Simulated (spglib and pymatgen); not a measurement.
```cif
data_Cl18Cs6V4
_chemical_formula_sum 'Cs6 V4 Cl18'
_space_group_name_H-M_alt 'P63/mmc'
_space_group_IT_number 194
_space_group_name_Hall '-P 6c 2c'
_cell_length_a 7.31203
_cell_length_b 7.31203
_cell_length_c 18.05425
_cell_angle_alpha 90.000
_cell_angle_beta 90.000
_cell_angle_gamma 120.000
loop_
_atom_site_label
_atom_site_type_symbol
_atom_site_symmetry_multiplicity
_atom_site_Wyckoff_symbol
_atom_site_fract_x
_atom_site_fract_y
_atom_site_fract_z
_atom_site_occupancy
Cs1 Cs 2 b 0.00000 0.00000 0.25000 1
Cs2 Cs 4 f 0.33333 0.66667 0.07837 1
V1 V 4 f 0.66667 0.33333 0.15837 1
Cl1 Cl 6 h 0.51801 0.03602 0.25000 1
Cl2 Cl 12 k 0.35488 0.17744 0.09240 1
```

Task: Do the factor-group analysis of the Γ-point phonons.

Result: Point group 6/mmm, 28 atoms in the primitive cell, 84 modes. Γ = 5A1g + 2A2g + 6B1g + B2g + 6E1g + 8E2g + A1u + 6A2u + 2B1u + 5B2u + 8E1u + 6E2u. Acoustic: A2u + E1u. IR active: 5A2u + 7E1u. Raman active: 5A1g + 6E1g + 8E2g. Silent: 2A2g + 6B1g + B2g + A1u + 2B1u + 5B2u + 6E2u. (Labels as in phonopy's character tables, standard setting.)

The structure is the DFT-relaxed one (GGA, GGA+U or r2SCAN) of Materials Project entry mp-541084. Analysis: spglib and pymatgen, 0.01 Å.
